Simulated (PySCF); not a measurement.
Gas-phase reaction: 2 WO2F2 + 2 O → W2O6 + 4 F

Energies from PySCF, thermal terms from the rigid-rotor harmonic-oscillator model, ideal gas at 1 bar. † marks an energy on the PBE0/def2-TZVP geometry and frequencies; other levels use their own. CCSD(T) freezes the core. Open shells (unrestricted): O (multiplicity 3), F (multiplicity 2); the rest are closed-shell singlets. Spin-orbit splitting is ignored; it lowers the true energy and changes the entropy of O, F. B3LYP is the form with VWN-RPA correlation. W: scalar-relativistic def2 core potential, no spin-orbit coupling. WO2F2, W2O6: computed as isolated molecules; such fragments, hydroxides, amides, oligomers or adducts are transient or little studied in the gas. CCSD(T) isn't extrapolated to the basis-set limit. Warning, large T1 diagnostic: W2O6, WO2F2 (CCSD(T)/def2-SVP†).

LDA/def2-TZVP† gives ΔH°(298 K) = 745 kJ.

**Question.** What do PBE/def2-SVP, B3LYP/def2-TZVP†, CCSD(T)/def2-SVP† give?

**Answer.** PBE/def2-SVP: 733 kJ; B3LYP/def2-TZVP†: 671 kJ; CCSD(T)/def2-SVP†: 638 kJ. For scale, ΔH°(298 K) is 745 kJ at this level, 652 kJ at ωB97M-V/def2-TZVP†, and runs from 134 to 745 kJ over the 17 levels computed.
